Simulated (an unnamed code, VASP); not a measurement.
## Al2TeSe (Al2SeTe monolayer) in two plane-wave programs

One calculation is typed for both programs; each brings its own data sets. How far apart do they land? The structure shown is the start of the unnamed-code relaxation below; VASP solves that cell, so the two are compared at the walk's first step.

Method: plane waves, with VASP 6.6.1 beside it; PBE with D3(BJ), in the unnamed code.

### 1. Starting point

The cell holds 4 atoms: 1 Te, 2 Al and 1 Se. Its edges and angles: a = 3.947 Å, b = 3.947 Å, c = 40.186 Å, α = 90.0°, β = 90.0°, γ = 120.0°. Vacuum lies along c.

### 2. The unnamed code: relaxation, PBE with D3(BJ)

The unnamed code runs on its PAW soft_1 files.

The two programs are compared at the cell with which this relaxation starts, whose forces are those of its first step.

Input file input.yaml:

```yaml
crystal:
  lattice:
    - [3.9468, 0.0, 0.0]
    - [-1.9734, 3.4180290637, 0.0]
    - [0.0, 0.0, 40.1855164787]
  atoms:
    - { symbol: Te, position: [0.3333333333, 0.6666666667, 0.442945657] }
    - { symbol: Al, position: [0.0, 0.0, 0.4751227846] }
    - { symbol: Al, position: [0.0, 0.0, 0.5353434863] }
    - { symbol: Se, position: [0.3333333333, 0.6666666667, 0.557054343] }
  periodic: [true, true, false]
kpoints:
  mp_grid: { grid: [12, 12, 1] }
hamiltonian:
  xc: pbe
  dispersion: d3bj
  pseudopotentials: { kind: paw, paw: { folder: soft_1 } }
scf:
  occupations: { method: fermi_dirac, width: 0.05 }
  convergence: { dr2_threshold: 1.0e-09 }
relax:
  f_tol: 0.004
  max_steps: 90
  cell: {}
output:
  write_potential: true
  write_density: true
  volumetric_format: npy
```

On the command line:

```
$ dft run input.yaml --threads 2 --pin off --max-ram 3072MiB --backend cpu --events-out ev --progress --plain --runs-dir out
```

Numbers of over 12 decimals in the logs are rounded to 6 here.

The program printed:

```text
Warning: relax.cell: scf.convergence.dr2_threshold = 1e-9 eV is looser than the 1.88025333054e-10 eV advised for a relaxation that steers and ends on the stress (1e-10 eV for each atom of the cell: 4, times the square of relax.cell.stress_2d_tol = 0.05 N/m over 14.6 Å (the atoms' height at the walk's start and 5 Å past either face), 3.428e-2 GPa, over a crystal's default 0.05). What an SCF threshold leaves in a stress goes as its square root, and in the free energy as the threshold itself, and one threshold admits the most on a small cell: [figures from the program's tests cut] Set scf.convergence.dr2_threshold to 1.88025333054e-10 eV or tighter. [rest of the remark cut]
Engine: dft, aarch64-unknown-linux-gnu
Pseudopotentials: kind: paw
Pseudopotential: Te, paw, valence charge 16, recommended cutoff 420 eV (normal), soft_1/Te.paw
Pseudopotential: Al, paw, valence charge 3, recommended cutoff 420 eV (normal), soft_1/Al.paw
Pseudopotential: Se, paw, valence charge 16, recommended cutoff 420 eV (normal), soft_1/Se.paw
Functional definition: PBE
  parameter kappa = 0.804
  parameter beta = 0.066725
  exchange = pbe_x(kappa = kappa, mu = beta*pi^2/3)
  correlation = pbe_c(beta = beta)
Crystal: 4 atoms, lattice volume = 542.114 Å³
Basis set: ecut = 420 eV, 10731 PW (Γ), exchange–correlation on 54×54×540 points (8 copies of the dense FFT grid, shifted against one another)
Bands: 23, of which v1, the nominal top of the filled ones, is band 19 counted from 1 (18 counted from 0)
Symmetry: 6 space group operations
Space group: P3m1 (ITA 156), of the structure as read, at distance tolerance 8.2e-5 Å
k-points: 19 of 144 (time reversal used)
Non-local potential: Te, projectors of the file, l = 0: 2, l = 1: 2, l = 2: 2, l = 3: 1
Non-local potential: Al, projectors of the file, l = 0: 2, l = 1: 2, l = 2: 1
Non-local potential: Se, projectors of the file, l = 0: 2, l = 1: 2, l = 2: 3, l = 3: 1
PAW form: soft (Blöchl's): semilocal exchange-correlation on the pseudo side does not see the compensation charge
PAW one-centre angular grid: Te, 590 points (default); XC on 64 Gauss nodes
PAW one-centre angular grid: Al, 110 points (default); XC on 64 Gauss nodes
PAW one-centre angular grid: Se, 590 points (default); XC on 64 Gauss nodes
Initial density: superposition of atomic densities (neutral atoms: chi_scale 0, normalization atom)
Initial wavefunctions: pseudopotential atomic-orbital guess
Functional: x = pbe(κ = 0.804, μ = 0.219515), c = pbe(β = 0.066725)
SCF iter   1: F=—  HF=-13527.263578 eV  |F-HF|=—  |Δ(HF+E_count)|=         —  Δρ=1.41e-2  dr2=1.49e0  ethr=3.10e-3  ⟨swp⟩=15.0  Hψ=3425  notcnv=0
preconditioner: auto → Resta (q_TF=auto, 1.752 Å⁻¹)  ε∞=1.6  [insulator: Δε(μ)=1.739 eV  Ē_g=8.573 eV  σ=0.050 eV  W_gap=1.00  n_scr=22 (ndim 8)  ℏωp=6.8 eV  f_vac=0.772  D(μ)=0.00/eV (n_scr^D=0)  ε∞_Penn≈1.6  vacuum switching on, ρ_ref=5.3e-3 e/Å³]
SCF iter   2: F=—  HF=-13526.965442 eV  |F-HF|=—  |Δ(HF+E_count)|=   2.98e-1  Δρ=6.77e-3  dr2=3.30e-1  ethr=3.10e-3  ⟨swp⟩=3.5  Hψ=873  notcnv=0
SCF iter   3: F=—  HF=-13526.977248 eV  |F-HF|=—  |Δ(HF+E_count)|=   1.18e-2  Δρ=3.15e-3  dr2=5.00e-1  ethr=8.68e-4  ⟨swp⟩=4.6  Hψ=934  notcnv=0
SCF iter   4: F=—  HF=-13526.915167 eV  |F-HF|=—  |Δ(HF+E_count)|=   6.21e-2  Δρ=1.25e-3  dr2=4.86e-2  ethr=8.68e-4  ⟨swp⟩=4.3  Hψ=864  notcnv=0
SCF iter   5: F=—  HF=-13526.909517 eV  |F-HF|=—  |Δ(HF+E_count)|=   5.65e-3  Δρ=5.24e-4  dr2=1.80e-3  ethr=1.28e-4  ⟨swp⟩=3.4  Hψ=744  notcnv=0
SCF iter   6: F=—  HF=-13526.909656 eV  |F-HF|=—  |Δ(HF+E_count)|=   1.40e-4  Δρ=2.17e-4  dr2=2.02e-4  ethr=4.74e-6  ⟨swp⟩=2.8  Hψ=789  notcnv=0
SCF iter   7: F=—  HF=-13526.909765 eV  |F-HF|=—  |Δ(HF+E_count)|=   1.08e-4  Δρ=4.10e-5  dr2=1.36e-5  ethr=5.31e-7  ⟨swp⟩=3.6  Hψ=842  notcnv=0
SCF iter   8: F=—  HF=-13526.909828 eV  |F-HF|=—  |Δ(HF+E_count)|=   6.29e-5  Δρ=1.16e-5  dr2=9.22e-7  ethr=3.58e-8  ⟨swp⟩=3.4  Hψ=838  notcnv=0
SCF iter   9: F=—  HF=-13526.909840 eV  |F-HF|=—  |Δ(HF+E_count)|=   1.18e-5  Δρ=3.27e-6  dr2=1.26e-7  ethr=2.43e-9  ⟨swp⟩=2.7  Hψ=684  notcnv=0
SCF iter  10: F=—  HF=-13526.909840 eV  |F-HF|=—  |Δ(HF+E_count)|=   6.51e-8  Δρ=9.78e-7  dr2=7.00e-9  ethr=3.31e-10  ⟨swp⟩=3.3  Hψ=808  notcnv=0
[...]
preconditioner: auto → Resta (q_TF=auto, 1.759 Å⁻¹)  ε∞=1.7  [insulator: Δε(μ)=1.568 eV  Ē_g=8.253 eV  σ=0.050 eV  W_gap=1.00  n_scr=22 (ndim 8)  ℏωp=6.8 eV  f_vac=0.769  D(μ)=0.00/eV (n_scr^D=0)  ε∞_Penn≈1.7  vacuum switching on, ρ_ref=4.9e-3 e/Å³]
[...]
SCF iter   3: F=—  HF=-13527.116354 eV  |F-HF|=—  |Δ(HF+E_count)|=   1.64e-9  Δρ=1.26e-6  dr2=8.00e-8  ethr=1.37e-10  ⟨swp⟩=2.9  Hψ=680  notcnv=0
SCF iter   4: F=—  HF=-13527.116354 eV  |F-HF|=—  |Δ(HF+E_count)|=   9.72e-9  Δρ=4.87e-7  dr2=7.46e-9  ethr=1.37e-10  ⟨swp⟩=2.3  Hψ=544  notcnv=0
SCF iter   5: F=-13527.116354 eV  HF=-13527.116354 eV  |F-HF|=7.40e-10  |Δ(HF+E_count)|=  4.15e-10  Δρ=2.62e-7  dr2=5.40e-10  ethr=2.63e-12  ⟨swp⟩=9.8  Hψ=3209  notcnv=0
SCF 7 converged in 5 iterations: F = -13527.116354 eV  dr2 = 5.40e-10
relax step   7: F+E_penalty+E_count = -13527.11635404 eV  Δ(F+E_penalty+E_count) = +4.778e-7 eV  max|allowed force component| = 2.540e-5 eV/Å  Δτ_max = 0.0002 Å  P = -0.000 N/m  Ω = 529.882 Å³  energy of the carried Pulay correction = +2.840e-4 eV  fix = [c, alpha, beta]  reactions: c -0.000 N/m  (5 SCF iters, accepted)
Initial wavefunctions: pseudopotential atomic-orbital guess (no wavefunctions were taken with the density)
iter 1 solved again at ethr=1.27e-6 eV; its pass at ethr=3.10e-3 eV (dr2=4.82e-4 eV) is discarded
SCF iter   1: F=—  HF=-13527.116051 eV  |F-HF|=—  |Δ(HF+E_count)|=         —  Δρ=7.89e-6  dr2=1.30e-7  ethr=1.27e-6  ⟨swp⟩=5.5  Hψ=4940  notcnv=0
eigensolver tolerance schedule: the retry pair's looser diagonalisation over-reported the residual by 3704.09 of it (diagonalisation noise at an unbounded share of the residual, at the tolerance the schedule requests for it); recorded, not acted on — ethr = c·dr2/N_el stays at c = 1.0e-1
SCF iter   2: F=—  HF=-13527.116093 eV  |F-HF|=—  |Δ(HF+E_count)|=   4.12e-5  Δρ=3.50e-6  dr2=5.61e-8  ethr=3.42e-10  ⟨swp⟩=5.8  Hψ=1522  notcnv=0
SCF iter   3: F=—  HF=-13527.116093 eV  |F-HF|=—  |Δ(HF+E_count)|=   2.83e-8  Δρ=1.98e-6  dr2=1.22e-8  ethr=1.48e-10  ⟨swp⟩=2.3  Hψ=696  notcnv=0
SCF iter   4: F=—  HF=-13527.116093 eV  |F-HF|=—  |Δ(HF+E_count)|=   1.41e-8  Δρ=9.60e-7  dr2=3.68e-9  ethr=3.20e-11  ⟨swp⟩=3.5  Hψ=815  notcnv=0
SCF iter   5: F=—  HF=-13527.116093 eV  |F-HF|=—  |Δ(HF+E_count)|=   3.41e-9  Δρ=4.57e-7  dr2=1.46e-9  ethr=9.68e-12  ⟨swp⟩=2.4  Hψ=582  notcnv=0
SCF iter   6: F=-13527.116093 eV  HF=-13527.116093 eV  |F-HF|=3.82e-11  |Δ(HF+E_count)|=  4.75e-10  Δρ=2.34e-7  dr2=2.12e-10  ethr=2.63e-12  ⟨swp⟩=15.5  Hψ=3339  notcnv=0
SCF 8 converged in 6 iterations: F = -13527.116093 eV  dr2 = 2.12e-10
relax step   8: F+E_penalty+E_count = -13527.11609271 eV  Δ(F+E_penalty+E_count) = +2.613e-4 eV  max|allowed force component| = 4.372e-5 eV/Å  Δτ_max = 0.0000 Å  P = -0.002 N/m  Ω = 529.882 Å³  fix = [c, alpha, beta]  reactions: c -0.000 N/m  stress off target by 2.08e-3 N/m on what of the cell is left free  SCF on the basis re-selected at this cell (its energy is not comparable with the rows above)  (6 SCF iters)
basis re-selected at this cell: Δ(F+E_penalty+E_count) = +2.613e-4 eV, ΔP = -0.002 N/m vs the last step (what re-selecting the basis moved, of the pressure what is left beyond the Pulay correction that the steps carried, after the strain that the cell walked since its last selection, with what the two solves' SCF thresholds leave and, on support functions, any second-order correction that the steps lacked; it is no m [...]
WARN: The input density's exchange-correlation potential varies sharply where the density is thin. Do not read a vacuum level from v_tot or v_xc, or from such a field of the output density. On a cell that repeats whose density bears no net charge and no dipole along the vacuum's axis use v_es (v_loc + v_h of the components); under efield.dipole_correction with no amplitude use v_es + v_field, which holds any external [...]
SCF converged after 6 iterations
Free energy (F): -13527.116093 eV
Harris-Foulkes:  -13527.116093 eV  (|F-HF|=3.82e-11)
Internal energy: -13527.116093 eV  (E = F + TS)
E sigma→0 (E₀):  -13527.116093 eV
Entropy (-TS):   -0.000000 eV (-0.000 meV/atom)
Fermi energy:    -4.489551 eV
--- Per-component energies (eV) ---
  E_band       = -1119.935444
  E_kinetic    = 326.696241
  E_local      = -77355.250219  (includes V_loc(G=0)·N_el)
  E_nonlocal   = -266.984915
  E_hartree    = 38509.410594
  E_xc         = -281.376428
  E_vxc        = -248.500764  (∫ρ·V_xc dr)
  E_paw        = -7742.109929  (= ΣΔE_a)
  E_vpaw       = -594.717873  (= ΣTr[D̂ρ^β])
  E_aug_tail   = -0.000296  (compensation charges beyond the density's cutoff)
  E_ewald      = 33283.406344
  E_disp       = -0.907485  (pairwise vdW)
  E_smearing   = -0.000000  (= −TS)
  E_closure    = -0.000000  (closes the sum)
  Σ components = -13527.116093   (vs F -13527.116093, Δ=0.00e0)
--- Forces (eV/Å), atoms counted from 1 ---
  atom   1  Te     0.00000000     0.00000000    -0.00002692
  atom   2  Al     0.00000000    -0.00000000     0.00002863
  atom   3  Al     0.00000000    -0.00000000    -0.00004440
  atom   4  Se     0.00000000     0.00000000     0.00003997
  max |Σ_I F_I| component: 2.72e-6 eV/Å
--- 2D stress c σ (N/m, compression-positive) ---
       -0.002081       0.000000      -0.000000
        0.000000      -0.002081       0.000000
       -0.000000       0.000000      -0.000000
  P = ½ c Tr σ = -0.0021 N/m
--- Band table (eV; the first three rows and the last of 19) ---
  k-point 0: bands = [... 15 lower, -6.8613, -5.7613, -5.2522, -5.2522, -3.3195, -1.6687, -1.1670, -1.1670]
  k-point 1: bands = [... 15 lower, -6.9449, -5.9060, -5.6283, -5.3890, -2.9243, -1.5789, -1.1473, -1.0287]
  k-point 2: bands = [... 15 lower, -7.1549, -6.9622, -5.7139, -5.6185, -2.5304, -1.9998, -0.8620, -0.7637]
  k-point 18: bands = [... 15 lower, -8.8230, -7.6292, -6.8027, -6.7538, -3.6098, -1.8862, -1.4372, -0.6138]
  the weakly bound empty levels are not read free of the cell's end (no_gap_told)
--- Relaxed structure (7 steps of the walk, 7 accepted, 1 SCFs on fresh bases) ---
  F+E_penalty+E_count = -13527.11609271 eV   max|allowed force component| = 4.372e-5 eV/Å   (the final SCF, on the basis selected at the relaxed cell)
  cell:  # Å, volume = 529.8817 Å³
    - [3.902019, 0, 0]
    - [-1.951009, 3.379247, 0]
    - [0, 0, 40.1855164787]
  atoms:
    - { symbol: Te, position: [0.333333, 0.666667, 0.438505] }
    - { symbol: Al, position: [-3.963250019176827e-18, -3.813979130358517e-17, 0.472520] }
    - { symbol: Al, position: [1.1474977638067023e-18, -3.6679577651304164e-17, 0.536097] }
    - { symbol: Se, position: [0.333333, 0.666667, 0.563344] }
```

Run time: 1.8 min. Hardware: 2 threads of Arm Neoverse V1, shared host; peak memory 0.74 GiB.

(Continued in part 2 of 2.)

[Lines on the potential files, build, host, timing and source positions are cut from VASP's logs without a mark.]

[Logs are printed without paths, hosts, clocks, repeated set-up lines and the standing remarks that a program may print on its own settings, such as how far it seeks lower states.]

[Hosts, paths, dates, database ids (printed as entryN), source tags and the programs' standing remarks are cut or masked in the printed files.]

[VASP runs that did not converge can be left out without a line of their own.]
